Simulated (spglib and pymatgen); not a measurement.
```yaml
crystal:
  lattice:
    - [5.83886, -4.92563, 0.00000]
    - [5.83886, 4.92563, 0.00000]
    - [-4.50036, 0.00000, 6.16260]
  atoms:
    - { symbol: Hf, position: [0.78587, 0.21413, 0.25000] }
    - { symbol: Hf, position: [0.21413, 0.78587, 0.75000] }
    - { symbol: Hf, position: [0.63424, 0.77686, 0.33353] }
    - { symbol: Hf, position: [0.36576, 0.22314, 0.66647] }
    - { symbol: Hf, position: [0.22314, 0.36576, 0.16647] }
    - { symbol: Hf, position: [0.77686, 0.63424, 0.83353] }
    - { symbol: F, position: [0.74194, 0.68280, 0.10664] }
    - { symbol: F, position: [0.25806, 0.31720, 0.89336] }
    - { symbol: F, position: [0.31720, 0.25806, 0.39336] }
    - { symbol: F, position: [0.68280, 0.74194, 0.60664] }
    - { symbol: F, position: [0.59852, 0.18314, 0.92467] }
    - { symbol: F, position: [0.40148, 0.81686, 0.07533] }
    - { symbol: F, position: [0.81686, 0.40148, 0.57533] }
    - { symbol: F, position: [0.18314, 0.59852, 0.42467] }
    - { symbol: F, position: [0.60670, 0.39330, 0.75000] }
    - { symbol: F, position: [0.39330, 0.60670, 0.25000] }
    - { symbol: F, position: [0.49793, 0.73939, 0.78309] }
    - { symbol: F, position: [0.50207, 0.26061, 0.21691] }
    - { symbol: F, position: [0.26061, 0.50207, 0.71691] }
    - { symbol: F, position: [0.73939, 0.49793, 0.28309] }
    - { symbol: F, position: [0.27636, 0.96970, 0.64960] }
    - { symbol: F, position: [0.72364, 0.03030, 0.35040] }
    - { symbol: F, position: [0.03030, 0.72364, 0.85040] }
    - { symbol: F, position: [0.96970, 0.27636, 0.14960] }
    - { symbol: F, position: [0.50000, 0.00000, 0.50000] }
    - { symbol: F, position: [0.00000, 0.50000, 0.00000] }
    - { symbol: F, position: [0.93686, 0.82876, 0.54431] }
    - { symbol: F, position: [0.06314, 0.17124, 0.45569] }
    - { symbol: F, position: [0.17124, 0.06314, 0.95569] }
    - { symbol: F, position: [0.82876, 0.93686, 0.04431] }
```

Q: Convert this structure to an XYZ file.

A: 
```xyz
30
Lattice="5.8389 -4.9256 0.0000 5.8389 4.9256 0.0000 -4.5004 0.0000 6.1626" Properties=species:S:1:pos:R:3 pbc="T T T"
Hf     4.7138    -2.8162     1.5407
Hf     2.4636     2.8162     4.6220
Hf     6.7382     0.7025     2.0554
Hf     0.4391    -0.7025     4.1072
Hf     2.6893     0.7025     1.0259
Hf     4.4880    -0.7025     5.1367
F      7.8389    -0.2913     0.6572
F     -0.6616     0.2913     5.5054
F      1.5886    -0.2913     2.4241
F      5.5888     0.2913     3.7385
F      0.4027    -2.0460     5.6984
F      6.7747     2.0460     0.4642
F      4.5245    -2.0460     3.5455
F      2.6528     2.0460     2.6171
F      2.4636    -1.0511     4.6220
F      4.7138     1.0511     1.5407
F      3.7004     1.1893     4.8259
F      3.4770    -1.1893     1.3367
F      1.2268     1.1893     4.4180
F      5.9505    -1.1893     1.7446
F      4.3521     3.4151     4.0032
F      2.8252    -3.4151     2.1594
F      0.5750     3.4151     5.2407
F      6.6023    -3.4151     0.9219
F      0.6692    -2.4628     3.0813
F      2.9194     2.4628     0.0000
F      7.8596    -0.5325     3.3544
F     -0.6823     0.5325     2.8082
F     -2.9324    -0.5325     5.8895
F     10.1098     0.5325     0.2731
```

Structure: Materials Project mp-31033, relaxed with DFT. (spglib and pymatgen; tolerance 0.01 Å.)
